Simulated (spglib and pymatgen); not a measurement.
**Cs$_{2}$NaCrF$_{6}$: a form to analyse**

A powder of Cs2NaCrF6 is trigonal.

Simulated powder pattern, Cu Kα, λ = 1.54184 Å (kinematic, ideal powder, no thermal factors, no anomalous dispersion; the 18 strongest lines at most, above 1 %, up to 2θ = 90°):

```tsv
2θ (°)	I/Imax (%)
21.59	43
25.83	64
28.06	100
28.17	31
34.75	15
35.68	37
38.51	51
40.19	15
45.25	9.5
48.32	18
49.66	19
49.73	15
52.86	8.6
53.10	9.8
58.01	23
61.13	10
64.54	11
79.80	11
```

Problem. Index the lines and give the lattice centring and cell parameters.

Solution. Centring R, a = b = 6.3592 Å, c = 30.9764 Å, α = β = 90.00°, γ = 120.00°. Lines: 21.59° (0 1 -1 5), 25.83° (1 0 -1 7), 28.06° (1 1 -2 0), 28.17° (0 1 -1 8), 34.75° (0 0 0 12), 35.68° (2 0 -2 5), 38.51° (0 2 -2 7), 40.19° (2 0 -2 8), 45.25° (1 1 -2 12), 48.32° (2 1 -3 7), 49.66° (3 0 -3 0), 49.73° (1 2 -3 8), 52.86° (1 1 -2 15), 53.10° (2 0 -2 14), 58.01° (2 2 -4 0), 61.13° (1 2 -3 14), 64.54° (1 3 -4 7), 79.80° (4 1 -5 0). The structure behind the pattern has space group R-3m, hexagonal axes (No. 166); the lines alone need not fix it.

Coordinates from mp-557047 of the Materials Project (computed, not measured). Analysis: spglib and pymatgen, 0.01 Å.
